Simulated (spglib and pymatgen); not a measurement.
## Pr9O16: a form to analyse

An unreduced description of a crystal follows.

```cif
data_O16Pr9
_chemical_formula_sum 'O16 Pr9'
_space_group_name_H-M_alt 'P 1'
_space_group_IT_number 1
_cell_length_a 6.88355
_cell_length_b 10.53597
_cell_length_c 10.53500
_cell_angle_alpha 104.049
_cell_angle_beta 138.850
_cell_angle_gamma 59.000
loop_
_space_group_symop_operation_xyz
  'x, y, z'
loop_
_atom_site_label
_atom_site_type_symbol
_atom_site_fract_x
_atom_site_fract_y
_atom_site_fract_z
_atom_site_occupancy
O1 O 0.66770 0.25408 0.70281 1
O2 O 0.70260 0.45108 0.57711 1
O3 O 0.01160 0.64818 0.98471 1
O4 O 0.27720 0.89658 0.40221 1
O5 O 0.33260 0.53098 0.78501 1
O6 O 0.64130 0.76528 0.20921 1
O7 O 0.28240 0.74018 0.59591 1
O8 O 0.93210 0.33608 0.29361 1
O9 O 0.96690 0.14948 0.49471 1
O10 O 0.36190 0.05228 0.28701 1
O11 O 0.01680 0.49178 0.17841 1
O12 O 0.65270 0.62308 0.37141 1
O13 O 0.96140 0.85738 0.79561 1
O14 O 0.32710 0.23888 0.08591 1
O15 O 0.59140 0.93728 0.00351 1
O16 O 0.62630 0.13428 0.87781 1
Pr1 Pr 0.51450 0.72108 0.91471 1
Pr2 Pr 0.18160 0.52228 0.48111 1
Pr3 Pr 0.77950 0.66728 0.66591 1
Pr4 Pr 0.78810 0.96718 0.31161 1
Pr5 Pr 0.87580 0.29508 0.02871 1
Pr6 Pr 0.50590 0.42118 0.26901 1
Pr7 Pr 0.41820 0.09328 0.55191 1
Pr8 Pr 0.14700 0.19418 0.79031 1
Pr9 Pr 0.11240 0.86608 0.09951 1
```

Question: What is the symmetry of this crystal? Give space group, standard cell and sites.

Answer: Triclinic, point group -1, Pearson symbol aP25; the primitive cell holds 25 atoms. Sites, in one of the equivalent choices of origin:

Space group P-1 (No. 2); a = 6.8835 Å, b = 7.0114 Å, c = 9.1478 Å, α = 74.04°, β = 80.84°, γ = 81.39°

```
atom  site  symmetry       x       y       z
----  ----  --------  ------  ------  ------
Pr      2i         1  0.3281  0.6908  0.3281
Pr      2i         1  0.4087  0.2384  0.1009
Pr      2i         1  0.2300  0.1244  0.5269
Pr      1a        -1  0.0000  0.0000  0.0000
Pr      2i         1  0.1072  0.5213  0.7730
O       2i         1  0.0708  0.2956  0.0447
O       2i         1  0.2207  0.3881  0.2976
O       2i         1  0.5277  0.0053  0.6632
O       2i         1  0.3535  0.4189  0.5711
O       2i         1  0.1242  0.8056  0.5460
O       2i         1  0.0257  0.2132  0.7431
O       2i         1  0.3319  0.9125  0.0599
O       2i         1  0.5763  0.5033  0.1419
```

The structure is the DFT-relaxed one (GGA, GGA+U or r2SCAN) of Materials Project entry mp-557002. Worked out with spglib and pymatgen to 0.01 Å.
